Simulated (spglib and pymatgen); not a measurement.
Zr₉Re₄P: hexagonal, a = 8.5976 Å, b = 8.5976 Å, c = 8.8016 Å, α = 90.00°, β = 90.00°, γ = 120.00°.

Problem. Give the spacings of the planes (-1 2 -1) and (3 0 -2) and the angle between them.

Solution. d(-1 2 -1) = 3.863 Å, d(3 0 -2) = 2.162 Å, angle between normals 77.6°; both lie in the zone [-4 -5 -6].

Problem. Compute d for (2 1 -1) and (322) and their interplanar angle.

Solution. d(2 1 -1) = 2.681 Å, d(322) = 1.592 Å, angle between normals 39.2°; both lie in the zone [4 -7 1].

Problem. Give the spacings of the planes (310) and (3 1 -2) and the angle between them.

Solution. d(310) = 2.065 Å, d(3 1 -2) = 1.869 Å, angle between normals 25.1°; both lie in the zone [-1 3 0].

The structure is the DFT-relaxed one (GGA, GGA+U or r2SCAN) of Materials Project entry mp-1194469. By spglib and pymatgen, symprec 0.01 Å.
